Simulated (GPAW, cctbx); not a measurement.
# Reading charge transfer from structure factors

ScAu, Pm-3m (no. 221), a = 3.4093 Å, b = 3.4093 Å, c = 3.4093 Å, α = 90.00°, β = 90.00°, γ = 90.00°.

| atom | mult. | x | y | z |
| --- | --- | --- | --- | --- |
| Au1 | 1 | 1/2 | 1/2 | 1/2 |
| Sc1 | 1 | 0 | 0 | 0 |

The structure was built from the caesium chloride structure type, with a starting volume within about 10 % of a database entry's, and then relaxed; it need not be the stable form.

Absolute values of the static structure factors of the conventional cell from DFT (PBE, GPAW) against free spherical atoms, in electrons:

```
hkl  d (Å)  free atoms  crystal
010  3.409       54.85    54.76
011  2.411       81.50    81.20
111  1.968       49.25    49.04
020  1.705       72.43    72.27
021  1.525       45.58    45.55
121  1.392       66.25    66.28
022  1.205       61.64    61.70
122  1.136       40.63    40.66
030  1.136       40.63    40.73
031  1.078       58.03    58.06
```

**Question.** Which way does charge move, and which reflections show it best?

Project each element's phase sum on the total phase. At low angle |F| should rise if density moves to atoms that scatter in phase and fall if it moves to atoms that scatter against it.

| hkl | Au in phase | Sc in phase | change (e) | (%) |
| --- | --- | --- | --- | --- |
| 010 | +1.0 | -1.0 | -0.08 | -0.2 |
| 011 | +1.0 | +1.0 | -0.30 | -0.4 |
| 111 | +1.0 | -1.0 | -0.21 | -0.4 |
| 020 | +1.0 | +1.0 | -0.16 | -0.2 |
| 021 | +1.0 | -1.0 | -0.03 | -0.1 |
| 121 | +1.0 | +1.0 | +0.04 | +0.1 |
| 022 | +1.0 | +1.0 | +0.06 | +0.1 |
| 122 | +1.0 | -1.0 | +0.04 | +0.1 |

Low-angle reflections that set elements apart and change by more than 0.05 e: 010 and 111. The real-space density gives Voronoi charges Au -0.04, Sc +0.04 e. The rule read on the reflections points the other way from these charges in every case, so the two measures disagree on the direction. The reflections see the density near the nuclei and the atoms' change of size and shape; Voronoi cells count what crosses the midplanes.

Wall times of the underlying runs (ScAu), all on 1 thread of Intel Xeon at 2.80GHz (Skylake/Cascade Lake), shared host:

| program | run | level | atoms | k-mesh | cutoff | wall time |
| --- | --- | --- | --- | --- | --- | --- |
| GPAW | relaxation | PBE | 2 | 6×6×6 | 570 eV | 35 s |
| GPAW | SCF and density | PBE | 2 | 7×7×7 | 450 eV | 18 s |
| cctbx | structure factors | – | – | – | – | 0.44 s |

Each time is that of one step. Some steps read the files of earlier runs, which need not all be listed here.

[Outputs are excerpts: Python notices, other lines and further rows are left out; steps that failed or that the build refused (PBEsol, TPSS) are not shown.]

[Logs are printed without paths, hosts, clocks, repeated set-up lines and the standing remarks that a program may print on its own settings, such as how far it seeks lower states.]
